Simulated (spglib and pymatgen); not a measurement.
The cell below is in an arbitrary setting: basis, origin, orientation and order of atoms are not standard.

```cif
data_Cu4O6Sr2
_chemical_formula_sum 'Cu4 O6 Sr2'
_space_group_name_H-M_alt 'P 1'
_space_group_IT_number 1
_cell_length_a 3.72766
_cell_length_b 11.53117
_cell_length_c 4.07131
_cell_angle_alpha 90.000
_cell_angle_beta 90.000
_cell_angle_gamma 71.139
loop_
_space_group_symop_operation_xyz
  'x, y, z'
loop_
_atom_site_label
_atom_site_type_symbol
_atom_site_fract_x
_atom_site_fract_y
_atom_site_fract_z
_atom_site_occupancy
Cu1 Cu 0.59883 0.45130 0.67696 1
Cu2 Cu 0.26883 0.78130 0.67696 1
Cu3 Cu 0.97847 0.28130 0.17696 1
Cu4 Cu 0.30847 0.95130 0.17696 1
O1 O 0.62721 0.44285 0.17696 1
O2 O 0.95009 0.28975 0.67696 1
O3 O 0.30905 0.11630 0.17696 1
O4 O 0.26825 0.61630 0.67696 1
O5 O 0.28031 0.78975 0.17696 1
O6 O 0.29699 0.94285 0.67696 1
Sr1 Sr 0.67206 0.11630 0.67696 1
Sr2 Sr 0.90524 0.61630 0.17696 1
```

Problem. Determine the space group and list the independent atoms.

Solution. Orthorhombic, point group mmm, Pearson symbol oP12; the primitive cell holds 12 atoms. Sites, in one of the equivalent choices of origin:

Space group Pmmn, origin choice 1 (No. 59); a = 4.0713 Å, b = 10.9120 Å, c = 3.7277 Å, α = β = γ = 90.00°

```csv
atom,site,symmetry,x,y,z
Sr,2a,mm2,0.0000,0.0000,0.3666
Cu,4e,m..,0.0000,0.3350,0.1048
O,4e,m..,0.5000,0.3266,0.0849
O,2b,mm2,0.0000,0.5000,0.2704
```

The structure is the DFT-relaxed one (GGA, GGA+U or r2SCAN) of Materials Project entry mp-753181. (spglib and pymatgen; tolerance 0.01 Å.)
